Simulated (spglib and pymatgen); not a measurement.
# Gd(CoSi)2: a form to analyse

A powder of Gd(CoSi)$_{2}$ is tetragonal.

Simulated powder pattern, Fe Kα, λ = 1.93735 Å (kinematic, ideal powder, no thermal factors, no anomalous dispersion; the 18 strongest lines at most, above 1 %, up to 2θ = 90°):

```csv
2θ (°),I/Imax (%)
22.88,1.0
31.23,53
41.46,7.5
45.76,59
46.75,18
47.87,100
60.07,38
67.48,17
69.27,13
78.66,26
79.39,15
87.63,21
```

Q: Index the lines and give the lattice centring and cell parameters.

A: Centring I, a = b = 3.8706 Å, c = 9.7671 Å, α = β = γ = 90.00°. Lines: 22.88° (002), 31.23° (101), 41.46° (110), 45.76° (103), 46.75° (004), 47.87° (112), 60.07° (200), 67.48° (105), 69.27° (211), 78.66° (213), 79.39° (204), 87.63° (116). The structure behind the pattern has space group I4/mmm (No. 139); the lines alone need not fix it.

Coordinates from mp-542985 of the Materials Project (computed, not measured). Worked out with spglib and pymatgen to 0.01 Å.
